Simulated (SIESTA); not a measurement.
SIESTA 5.4.2, DFT, PBE, numerical atomic orbitals DZP, PseudoDojo PBE standard norm-conserving (rewritten from UPF to PSML): Ta3Ge, atoms displaced (from the phase in space group 82, mp-17728) (Ge4Ta12), 16 atoms. Basis and mesh were picked for this test and aren't claimed converged.

```json
{
 "cell": "7.77, 7.77, 7.77 Å; 96.3, 96.3, 141.2°",
 "distance_to_the_nearest_atom": "2.53 to 2.67 Å",
 "task": "scf",
 "k mesh": "4×4×4",
 "PAO.BasisSize": "DZP",
 "PAO.EnergyShift": "0.01 Ry",
 "MeshCutoff": "300 Ry",
 "ElectronicTemperature": "300 K",
 "MaxSCFIterations": "200",
 "SCF.Mixer.Method": "Pulay",
 "SCF.DM.Tolerance": "0.0001",
 "Diag.ParallelOverK": "true",
 "SolutionMethod": "diagon (default)",
 "Diag.Algorithm": "Divide-and-Conquer (default)",
 "SCF.H.Tolerance": "0.001 eV (default)",
 "k-points": "44",
 "basis_orbitals": "300",
 "electrons": "212",
 "real_space_mesh": "80×80×120"
}
```

Settings of this run: SCF.Mixer.Weight = 0.25, SCF.Mixer.History = 3, SCF.Mix = Hamiltonian, SCF.Mixer.Variant = stable; 2 ranks.

```tsv
iteration	FreeEng (eV)	dDmax	dHmax (eV)
1	-30959.890831	1.429707	7.276436
2	-30967.844776	0.150361	4.352431
3	-30969.740201	0.132001	3.269950
4	-30970.978052	0.062344	1.175562
5	-30971.085288	0.028415	0.778250
6	-30971.093403	0.016879	0.685917
7	-30971.118146	0.017991	0.428183
8	-30971.133532	0.008657	0.316921
9	-30971.140298	0.004547	0.205602
10	-30971.140882	0.004139	0.170301
11	-30971.142490	0.002662	0.092114
12	-30971.141918	0.002632	0.113387
13	-30971.143177	0.001638	0.055142
14	-30971.143283	0.000872	0.042120
15	-30971.143351	0.000528	0.030513
16	-30971.143380	0.000708	0.018107
17	-30971.143372	0.000460	0.020733
18	-30971.143407	0.000446	0.011823
19	-30971.143417	0.000166	0.009851
20	-30971.143420	0.000106	0.006254
21	-30971.143419	0.000123	0.004710
22	-30971.143421	0.000094	0.003631
23	-30971.143421	0.000071	0.003149
24	-30971.143422	0.000046	0.002261
25	-30971.143422	0.000027	0.001534
26	-30971.143422	0.000023	0.001362
27	-30971.143422	0.000023	0.000875
```

It converged after 27 SCF iterations.

Problem. The cycle is slow. Which setting should be changed?

Solution. One answer among several that fit: SCF.Mixer.History = 20 (14 SCF iterations), all else kept. The other changes of this size gave: SCF.Mixer.History = 6 (16). The first change moves the result by: energy equal as printed, forces (largest component) 0.51 meV/Å, pressure under 0.001 GPa. Counts are of single runs.
